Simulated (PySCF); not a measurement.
Gas-phase reaction: GeF₂ + GeI₄ ⇌ 2 GeI₂ + 2 F

Energies from PySCF (xtb for GFN2), thermal terms from the rigid-rotor harmonic-oscillator model, ideal gas at 1 bar. † marks an energy on the PBE0/def2-TZVP geometry and frequencies; other levels use their own. MP2 freezes the core. Open shells (unrestricted): F (multiplicity 2, electronic degeneracy 6); the rest are closed-shell singlets. GFN2 has no spin-polarisation term. Spin-orbit splitting is ignored; it lowers the true energy and changes the entropy of F. B3LYP is the form with VWN-RPA correlation. I: scalar-relativistic def2 core potential, no spin-orbit coupling. Ge: all electrons, no relativistic terms. MP2 isn't extrapolated to the basis-set limit; its ΔH°(298 K) is 874.9 kJ in def2-SVP and 942.3 kJ in def2-TZVPP. The harmonic model lacks anharmonicity and excited electronic states, which grow with temperature; levels with a mode under 35 cm⁻¹ are left out. Soft modes under 120 cm⁻¹ make the harmonic entropy rough for GeI₄, GeI₂.

ΔH° and ΔS° at 298 K: B3LYP/def2-TZVP† 808 kJ, 289 J/K; GFN2-xTB 771 kJ, 275 J/K; HF/def2-TZVP† 592 kJ, 289 J/K; MP2/def2-SVP† 875 kJ, 289 J/K.

With the heat capacities included, give log10 K (1 bar) at 500, 800, 1200, 1400, 1800 K from B3LYP/def2-TZVP†, GFN2-xTB, HF/def2-TZVP†, MP2/def2-SVP†.


| T (K) | B3LYP/def2-TZVP† | GFN2-xTB | HF/def2-TZVP† | MP2/def2-SVP† |
|---|---|---|---|---|
| 500 | -69.4 | -66.2 | -46.8 | -76.3 |
| 800 | -37.7 | -36.1 | -23.6 | -42.1 |
| 1200 | -20.2 | -19.4 | -10.8 | -23.1 |
| 1400 | -15.2 | -14.7 | -7.1 | -17.7 |
| 1800 | -8.6 | -8.3 | -2.3 | -10.5 |
